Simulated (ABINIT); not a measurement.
Planning a run of ABINIT 10.8.3 on SiC (Moissanite). The input:

```
acell 3*1.0 Angstrom
rprim 
  3.075999999976 0.000000000005 0.000000000000
  -1.537999999993 2.663894142018 0.000000000000
  0.000000000000 0.000000000000 5.048000000000
ntypat 2
znucl 14 6
natom 4
typat 1 1 2 2
xred 
  0.333333333333 0.666666666667 0.000000000000
  0.666666666667 0.333333333333 0.500000000000
  0.333333333333 0.666666666667 0.385000000000
  0.666666666667 0.333333333333 0.885000000000
pp_dirpath "pseudos"
pseudos "Si.upf, C.upf"
ecut 37
ngkpt 6 6 4
nshiftk 1
shiftk 0 0 0
kptopt 1
chksymbreak 0
istwfk *1
occopt 1
irdwfk 1
optdriver 4
nband 75
gwcalctyp 0
ecutsigx 14.8
symsigma 1
nkptgw 3
kptgw 
  0.0000000000 0.0000000000 0.0000000000
  0.3333333333 0.3333333333 0.0000000000
  0.5000000000 0.0000000000 0.0000000000
bdgw 
  6 10
  7 10
  7 10
ecuteps 6
irdscr 1
ppmodel 1
indata_prefix "in"
outdata_prefix "out"
tmpdata_prefix "tmp"
```

```sh
OMP_NUM_THREADS=1 mpirun -n 4 abinit run.abi > log
```

Question: How long will it take on 4 MPI ranks of Arm Neoverse V1, shared host, and how much memory?

It took 17 s; on shared hardware allow 8.6 s to 34 s. Peak host memory was 0.94 GiB.

[Paths, hosts, dates, memory and timing lines, banners, echoed tables and standing remarks are left out of the program output.]

[Logs are printed without paths, hosts, clocks, repeated set-up lines and the standing remarks that a program may print on its own settings, such as how far it seeks lower states.]

[Runs of the session that timed out or met a known fault of the program may be left out.]

[Hosts, paths, dates, database ids (printed as entryN), source tags and the programs' standing remarks are cut or masked in the printed files.]

[G0W0 gaps are taken among the corrected bands and points alone; a level outside them can change the order at an edge.]

[Where the unnamed code stands beside ABINIT at settings called matched, ABINIT's density can come from a denser mesh and the files from another edition; pairs whose starting gaps differed by over 0.03 eV were left out, so agreement reads better than it is.]
